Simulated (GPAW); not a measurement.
GPAW 25.7.0, DFT, PBE, plane waves, PAW datasets of gpaw-data 1.0.1: MgO (from the phase in space group 194, mp-1065577), 4 atoms. Basis and mesh were picked for this test and aren't claimed converged.

```json
{
  "cell": "3.49, 3.49, 4.18 Å; 90, 90, 120°",
  "task": "scf",
  "mode.name": "pw",
  "mode.ecut": "500 eV",
  "xc": "PBE",
  "k mesh": "6×6×6",
  "kpts.gamma": "true",
  "occupations.name": "fermi-dirac",
  "occupations.width": "0.001 eV",
  "convergence.density (electrons an electron)": "1e-05",
  "maxiter": "150",
  "parallel.kpt": "2",
  "parallel.band": "1",
  "parallel.domain": "1",
  "parallel.sl_auto": "false",
  "parallel.augment_grids": "true",
  "mixer.backend": "pulay (default)",
  "mixer.method": "separate (default)",
  "mixer.beta": "0.05 (default)",
  "mixer.nmaxold": "5 (default)",
  "mixer.weight": "50 (default)",
  "convergence.eigenstates (eV² an electron)": "4e-08 (default)",
  "convergence.energy (eV an electron)": "0.0005 (default)",
  "k-points after symmetry": "112",
  "bands": "24",
  "electrons": "32",
  "plane_waves": "1131",
  "coarse_grid": "18*18*24",
  "symmetry_operations": "2"
}
```

Settings of this run: eigensolver.name = rmm-diis, eigensolver.niter = 1; 2 ranks.

```
iteration  energy (eV)  log10 change of eigenstates  log10 change of density
---------  -----------  ---------------------------  -----------------------
2           -24.252395                        +0.71                    -0.94
3           -20.365233                        +0.94                    -0.99
4           -20.775471                        +0.96                    -1.63
5           -21.401143                        +0.98                    -1.67
6           -21.323715                        +1.11                    -1.67
7           -21.528904                        +1.20                    -2.21
8           -21.656314                        +1.30                    -2.04
9           -21.701825                        +1.42                    -2.02
10          -21.603557                        +1.55                    -2.05
11          -21.388350                        +1.69                    -1.97
12          -20.955948                        +1.82                    -1.90
13          -20.371351                        +1.96                    -2.18
14          -19.511359                        +2.09                    -1.84
15          -18.268754                        +2.22                    -1.79
…                    …                            …                        …
76          170.306858                        +3.35                    -1.24
77          169.904094                        +3.33                    -1.31
78          171.301868                        +3.34                    -1.13
79          171.900821                        +3.34                    -1.23
80          174.997041                        +3.34                    -1.23
81          178.062100                        +3.33                    -1.25
82          178.470832                        +3.34                    -1.28
83          181.197781                        +3.36                    -1.26
…                    …                            …                        …
143         224.369960                        +3.25                    -1.51
144         219.999051                        +3.24                    -1.56
145         212.504236                        +3.24                    -1.46
146         211.914333                        +3.23                    -1.59
147         214.033124                        +3.22                    -1.55
148         214.855063                        +3.21                    -1.53
149         216.991483                        +3.21                    -1.63
150         218.900196                        +3.21                    -1.57
```

It was not converged within maxiter = 150.

Question: What should be changed so that self-consistency is reached?

Answer: This is not unique; one that fits is eigensolver.niter = 5 (21 SCF iterations), all else kept. The other changes of this size gave: eigensolver.niter = 3 (default) (29). With more settings changed, the fewest of all runs of this system: eigensolver.name = dav, eigensolver.niter = 4 (13). Counts are of single runs.
